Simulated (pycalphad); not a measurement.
Source of the numbers: pycalphad with the COST 507 light-alloy database (1999); pressure 1 atm. No gas phase is included, though pure Mn would boil below 2127 °C. These are 1990s assessments: newer ones move some temperatures and phases. Kinetics are ignored, which matters at the lower temperatures.

**Question.** How does the equilibrium phase assembly of Cr-41.3Mn (at.%) change on cooling from 2127 °C to 252 °C?

**Answer.** 
| T (°C) | phases above | phases below |
|---|---|---|
| 1647.1 | liquid | bcc + liquid |
| 1492.1 | bcc + liquid | bcc |
| 807.9 | bcc | bcc + CR3MN5 |
Changes were sought between steps of 75 K, so a narrower field can be missed.

Database names, with the compositions (at.%) that they take in these runs: CR3MN5: Mn 62 Cr 38.
